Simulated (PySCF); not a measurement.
Method: PBE0-D3(BJ)/def2-TZVP // PBE0-D3(BJ)/def2-SVP (PySCF 2.14.0). Gas-phase values, no solvent. One relaxed conformer stands for a flexible species; it need not be the lowest. Excitations are Tamm–Dancoff values on a coarser integration grid. The basis has no diffuse functions, so Rydberg states are missing or too high.

Reference species (SMILES): `C[N](C)[Ga]([I])[N](C)C` (C–N–Ga–I torsion -16°, I–Ga–N–C torsion 161°) (neutral, multiplicity 1).

| Item | Value |
|---|---|
| HOMO–LUMO gap | 5.61 eV |
| HOMO | -6.11 eV |
| T1 excitation (TDA) | 4.01 eV |

Changed species: `C[N](C)[Ga]([I])[I]` (C–N–Ga–I torsion 0°) (2 of 3 N(CH3)2 replaced by I; the reference has 1 of 3 N(CH3)2 replaced by I).

**Question.** Give the shifts of the HOMO–LUMO gap, HOMO and T1 excitation (TDA).

**Answer.** the HOMO–LUMO gap falls by 0.44 eV, to 5.17 eV; the HOMO falls by 0.64 eV, to -6.75 eV; the T1 excitation (TDA) decreases by 0.34 eV, to 3.67 eV.
